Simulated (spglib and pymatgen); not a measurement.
Space group Pmmn, origin choice 1 (No. 59); a = 7.3558 Å, b = 7.5570 Å, c = 5.4442 Å, α = 90.00°, β = 90.00°, γ = 90.00°

```
atom  site  symmetry       x       y       z
----  ----  --------  ------  ------  ------
Na      8g         1  0.2596  0.3053  0.2556
Na      2b       mm2  0.5000  0.0000  0.1964
In      2a       mm2  0.0000  0.0000  0.2210
O       4e       m..  0.0000  0.2343  0.0168
O       4f       .m.  0.2389  0.0000  0.4224
```

**Question.** Decompose the zone-centre vibrations into irreducible representations and say which are IR or Raman active.

**Answer.** Point group mmm, 20 atoms in the primitive cell, 60 modes. Γ = 9Ag + 5B1g + 8B2g + 8B3g + 5Au + 9B1u + 8B2u + 8B3u. Acoustic: B1u + B2u + B3u. IR active: 8B1u + 7B2u + 7B3u. Raman active: 9Ag + 5B1g + 8B2g + 8B3g. Silent: 5Au. (Labels as in phonopy's character tables, standard setting.)

**Question.** Can this crystal be polar, piezoelectric or chiral, and how many independent tensor components has it?

**Answer.** Point group: mmm
Centre of inversion: yes
Chiral (Sohncke) group: no
Spontaneous polarisation: forbidden
Dielectric tensor: 3 independent; non-zero ε11, ε22, ε33
Piezoelectric tensor: all zero
Elastic tensor: 9 independent; non-zero C11, C12, C13, C22, C23, C33, C44, C55, C66

(Cartesian frame: a along x, b in the xy plane; Voigt indices.)

Structure: Materials Project mp-8840, relaxed with DFT. Worked out with spglib and pymatgen to 0.01 Å.
